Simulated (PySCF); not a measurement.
Gas-phase reaction: 2 SnCl4 + 6 H = 2 SnH3Cl + 3 Cl2

Energies from PySCF, thermal terms from the rigid-rotor harmonic-oscillator model, ideal gas at 1 bar. † marks an energy on the PBE0/def2-TZVP geometry and frequencies; other levels use their own. Open shells (unrestricted): H (multiplicity 2); the rest are closed-shell singlets. B3LYP is the form with VWN-RPA correlation. Sn: scalar-relativistic def2 core potential, no spin-orbit coupling. SnH3Cl: computed as isolated molecules; such fragments, hydroxides, amides, oligomers or adducts are transient or little studied in the gas. The harmonic model lacks anharmonicity and excited electronic states, which grow with temperature; levels with a mode under 35 cm⁻¹ are left out. Soft modes under 120 cm⁻¹ make the harmonic entropy rough for SnCl4.

ΔH° and ΔS° at 298 K: B3LYP/def2-TZVP† -406 kJ, -204 J/K; PBE/def2-SVP -292 kJ, -205 J/K; PBE0/def2-QZVP† -325 kJ, -204 J/K.

Task: With the heat capacities included, give log10 K (1 bar) at 800, 1000, 1200, 1400, 2500 K from B3LYP/def2-TZVP†, PBE/def2-SVP, PBE0/def2-QZVP†.

Result: 
| T (K) | B3LYP/def2-TZVP† | PBE/def2-SVP | PBE0/def2-QZVP† |
|---|---|---|---|
| 800 | 14.3 | 6.8 | 9.0 |
| 1000 | 8.5 | 2.5 | 4.2 |
| 1200 | 4.5 | -0.4 | 1.0 |
| 1400 | 1.7 | -2.6 | -1.4 |
| 2500 | -6.2 | -8.5 | -7.9 |
